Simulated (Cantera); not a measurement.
A Cantera script and what it prints.

```python
import numpy as np
import cantera as ct

gas_names = """
    O2 F2
""".split()
cond_names = """
    Li(L) LiF(s) Li2O(s)
""".split()


# ... load() reads the species with a 1 bar reference pressure and builds the phases ...
species = {s.name: s for s in load("nasa_gas.yaml", gas_names) + load("nasa_condensed.yaml", cond_names)}
T = 950
g = {n: (s.thermo.h(T) - T * s.thermo.s(T)) / (ct.gas_constant * T * np.log(10)) for n, s in species.items()}
valid = cond_names  # the entries whose range holds T


def stable(la, lb):
    # potentials (over RT ln 10) of the two non-metals from log10 p(O2) and log10 p(F2) in bar
    mu = {}
    mu["O"] = (g["O2"] + la) / 2
    mu["F"] = (g["F2"] + lb) / 2
    cost = {}
    for n in valid:
        c = species[n].composition
        cost[n] = (g[n] - sum(c.get(e, 0) * m for e, m in mu.items())) / c["Li"]
    return min(cost, key=cost.get)


results = []
for lb in [1, -1.8, -4.7, -7.5, -10.4, -13.2, -16.1, -18.9, -21.8, -24.6, -27.5, -30.3, -33.2, -36]:
    row = [stable(la, lb) for la in [-35, -32.3, -29.6, -26.9, -24.2, -21.5, -18.8, -16.2, -13.5, -10.8, -8.1, -5.4, -2.7, 0]]
    results.append(row)
    print(f"{lb:6.1f}  " + " ".join(f"{valid.index(n):x}" for n in row))
print("key: " + ", ".join(f"{i:x} {n}" for i, n in enumerate(valid)))
```

It prints:

```
   1.0  1 1 1 1 1 1 1 1 1 1 1 1 1 1
  -1.8  1 1 1 1 1 1 1 1 1 1 1 1 1 1
  -4.7  1 1 1 1 1 1 1 1 1 1 1 1 1 1
  -7.5  1 1 1 1 1 1 1 1 1 1 1 1 1 1
 -10.4  1 1 1 1 1 1 1 1 1 1 1 1 1 1
 -13.2  1 1 1 1 1 1 1 1 1 1 1 1 1 1
 -16.1  1 1 1 1 1 1 1 1 1 1 1 1 1 1
 -18.9  1 1 1 1 1 1 1 1 1 1 1 1 1 1
 -21.8  1 1 1 1 1 1 1 1 1 1 1 1 1 1
 -24.6  1 1 1 1 1 1 1 1 1 1 1 1 1 1
 -27.5  1 1 1 1 1 1 1 1 1 1 1 1 1 1
 -30.3  1 1 1 1 1 1 1 1 1 1 1 1 1 1
 -33.2  1 1 1 1 1 1 1 1 1 1 1 1 2 2
 -36.0  1 1 1 1 1 1 1 1 1 1 2 2 2 2
key: 0 Li(L), 1 LiF(s), 2 Li2O(s)
```

Source: NASA polynomial tables (part measured, part estimated), evaluated in Cantera. Not in the tables: the peroxide.
